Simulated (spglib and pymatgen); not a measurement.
This cell was written in a non-standard basis with a shifted origin.

```yaml
crystal:
  lattice:
    - [0.00000, -4.34342, 7.52512]
    - [6.34604, 4.34342, 0.00000]
    - [0.00000, 0.00000, 7.52512]
  atoms:
    - { symbol: Ga, position: [0.79818, 0.04179, 0.21232] }
    - { symbol: Ga, position: [0.29818, 0.54179, 0.37034] }
    - { symbol: Ga, position: [0.17624, 0.91985, 0.33426] }
    - { symbol: Ga, position: [0.67624, 0.41985, 0.49228] }
    - { symbol: Pt, position: [0.25402, 0.99763, 0.92687] }
    - { symbol: Pt, position: [0.22040, 0.46401, 0.77773] }
    - { symbol: Pt, position: [0.72040, 0.96401, 0.96049] }
    - { symbol: Pt, position: [0.75402, 0.49763, 0.74411] }
    - { symbol: Sc, position: [0.49668, 0.24029, 0.30310] }
    - { symbol: Sc, position: [0.47774, 0.72135, 0.82204] }
    - { symbol: Sc, position: [0.97774, 0.22135, 0.40150] }
    - { symbol: Sc, position: [0.99668, 0.74029, 0.88256] }
```

**Question.** Determine the space group and list the independent atoms.

**Answer.** Orthorhombic, point group mmm, Pearson symbol oP12; the primitive cell holds 12 atoms. Sites, in one of the equivalent choices of origin:

Space group Pnma (No. 62); a = 6.346 Å, b = 4.343 Å, c = 7.525 Å, α = β = γ = 90.00°

| atom | site | symmetry | x | y | z |
|---|---|---|---|---|---|
| Sc | 4c | .m. | 0.0095 | 0.2500 | 0.7103 |
| Ga | 4c | .m. | 0.1890 | 0.2500 | 0.0790 |
| Pt | 4c | .m. | 0.2668 | 0.2500 | 0.4086 |

The structure is the DFT-relaxed one (GGA, GGA+U or r2SCAN) of Materials Project entry mp-1102184. Worked out with spglib and pymatgen to 0.01 Å.
